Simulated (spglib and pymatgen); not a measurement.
Simulated powder pattern, Co Kα, λ = 1.79026 Å (kinematic, ideal powder, no thermal factors, no anomalous dispersion; the 14 strongest lines at most, above 1 %, up to 2θ = 90°):

| 2θ (°) | I/Imax (%) |
|---|---|
| 26.47 | 77 |
| 37.57 | 92 |
| 38.00 | 100 |
| 44.58 | 6.9 |
| 54.51 | 62 |
| 61.29 | 13 |
| 61.89 | 19 |
| 67.80 | 26 |
| 68.09 | 39 |
| 68.94 | 17 |
| 80.19 | 15 |
| 81.26 | 18 |
| 86.24 | 7.4 |
| 87.83 | 3.8 |

Pick the candidate that matches the pattern.
A) CaTiO3, Imma (No. 74), a = 5.4287 Å, b = 7.6140 Å, c = 5.4449 Å, α = β = γ = 90.00°
B) Ca3CdO4, P4/mmm (No. 123), a = b = 3.3876 Å, c = 9.5335 Å, α = β = γ = 90.00°
C) CaH2O2, C2 (No. 5), a = 6.3170 Å, b = 3.5914 Å, c = 5.0112 Å, α = γ = 90.00°, β = 97.25°
D) CaTcO3, R3c, hexagonal axes (No. 161), a = b = 5.5595 Å, c = 13.3964 Å, α = β = 90.00°, γ = 120.00°

D, CaTcO3, R3c, hexagonal axes (No. 161), a = b = 5.5595 Å, c = 13.3964 Å, α = β = 90.00°, γ = 120.00°

Other candidates: CaTiO3, DFT-relaxed, Materials Project mp-556003; CaH2O2, DFT-relaxed, Materials Project mp-626644; Ca3CdO4, DFT-relaxed, Materials Project mp-1227631.

Coordinates from mp-998543 of the Materials Project (computed, not measured). (spglib and pymatgen; tolerance 0.01 Å.)
